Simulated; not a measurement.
Worked example: self-consistent single point of a (110) slab of RuAl (cut from a parent of space group no. 221; 10 atoms in the cell) in the unnamed code.

Method of the run: PBE, PAW files (plane waves; the unnamed code).

```yaml
crystal:
  lattice:
    - [2.97505, 0.00000, 0.00000]
    - [0.00000, 4.20736, 0.00000]
    - [0.00000, 0.00000, 22.41472]
  atoms:
    - { symbol: Al, position: [0.50000, 0.25000, 0.31229] }
    - { symbol: Ru, position: [0.00000, 0.75000, 0.31229] }
    - { symbol: Al, position: [0.50000, 0.75000, 0.40614] }
    - { symbol: Ru, position: [0.00000, 0.25000, 0.40614] }
    - { symbol: Al, position: [0.50000, 0.25000, 0.50000] }
    - { symbol: Ru, position: [0.00000, 0.75000, 0.50000] }
    - { symbol: Al, position: [0.50000, 0.75000, 0.59385] }
    - { symbol: Ru, position: [0.00000, 0.25000, 0.59385] }
    - { symbol: Al, position: [0.50000, 0.25000, 0.68771] }
    - { symbol: Ru, position: [0.00000, 0.75000, 0.68771] }
```

Reference input (self-consistent single point, DFT, PBE, plane waves, PAW files): basis.ecutwfc = 420 eV; kpoints.mp_grid.grid = 7 5 1; hamiltonian.xc = pbe; hamiltonian.pseudopotentials = {kind: paw} (the program's default PAW files); scf.occupations.method = fermi_dirac; scf.occupations.width = 0.1 eV. This run's input differs from it in these lines:

Input for the unnamed code:
```diff
@@ -17,3 +17,3 @@
 basis:
-  ecutwfc: 420.0
+  ecutwfc: 295.0
 kpoints:
```

Log, with long lists cut:

```
SCF iter   1: F=—  HF=-32088.324634 eV  |F-HF|=—  |Δ(HF+E_count)|=         —  Δρ=6.87e-2  dr2=4.54e1  ethr=3.10e-3  ⟨swp⟩=9.8  Hψ=3378  notcnv=0  defer=1
all-band conjugate gradients solve this SCF's bands
preconditioner: auto → LDOS
SCF iter   2: F=—  HF=-32086.667820 eV  |F-HF|=—  |Δ(HF+E_count)|=    1.66e0  Δρ=6.72e-2  dr2=1.76e1  ethr=3.10e-3  ⟨swp⟩=5.9  Hψ=1959  notcnv=0  defer=4
   [... lines left out ...]
SCF iter   7: F=—  HF=-32083.174206 eV  |F-HF|=—  |Δ(HF+E_count)|=   1.71e-5  Δρ=9.79e-5  dr2=3.99e-5  ethr=3.94e-7  ⟨swp⟩=2.6  Hψ=1257  notcnv=0  defer=8
SCF iter   8: F=—  HF=-32083.175329 eV  |F-HF|=—  |Δ(HF+E_count)|=   1.12e-3  Δρ=3.47e-5  dr2=5.57e-6  ethr=4.20e-8  ⟨swp⟩=2.7  Hψ=1230  notcnv=0  defer=8
SCF iter   9: F=—  HF=-32083.175334 eV  |F-HF|=—  |Δ(HF+E_count)|=   5.00e-6  Δρ=7.71e-6  dr2=2.68e-7  ethr=5.86e-9  ⟨swp⟩=2.0  Hψ=1008  notcnv=0  defer=8
SCF iter  10: F=-32083.175334 eV  HF=-32083.175334 eV  |F-HF|=1.55e-8  |Δ(HF+E_count)|=   1.16e-8  Δρ=2.00e-6  dr2=1.23e-8  ethr=1.05e-10  ⟨swp⟩=15.0  Hψ=3485  notcnv=0
SCF 1 converged in 10 iterations: F = -32083.175334 eV  dr2 = 1.23e-8
Free energy (F): -32083.175334 eV
Internal energy: -32082.867151 eV  (E = F + TS)
E sigma→0 (E₀):  -32083.021242 eV
Entropy (-TS):   -0.308183 eV (-30.818 meV/atom)
Fermi energy:    5.273125 eV
--- Forces (eV/Å), atoms counted from 1 ---
  atom   1  Al    -0.00000000     0.00000000    -0.20922222
  atom   2  Ru    -0.00000000     0.00000000    -0.16521782
  atom   3  Al    -0.00000000     0.00000000    -0.05234441
  atom   4  Ru     0.00000000     0.00000000     0.00284873
  atom   5  Al     0.00000000     0.00000000     0.00000000
  atom   6  Ru     0.00000000     0.00000000     0.00000000
  atom   7  Al     0.00000000     0.00000000     0.05234441
  atom   8  Ru    -0.00000000     0.00000000    -0.00284873
  atom   9  Al     0.00000000     0.00000000     0.20922222
  atom  10  Ru     0.00000000     0.00000000     0.16521782
--- Stress (GPa, compression-positive) ---
        0.137632      -0.000000       0.000000
       -0.000000       0.570946       0.000000
        0.000000       0.000000       1.910184
  P = ⅓ Tr σ = 0.8729 GPa (8.729 kbar)
  The stress holds the Pulay correction. Without it, at fixed plane waves, as pw.x and ABINIT print it: P = -3.7255 GPa
```

The run converged in 10 iterations. Against the reference run the free energy rises by 101 meV/atom and the largest force goes from 0.177 to 0.209 eV/Å.

The starting cell has typed, rounded lattice constants, without a prior relaxation at this level. The slab is cut from that crystal, and its faces are unrelaxed. Its lattice was rescaled by up to half a per cent. Spin polarisation is off. The cutoff lies below the one recommended for these files.
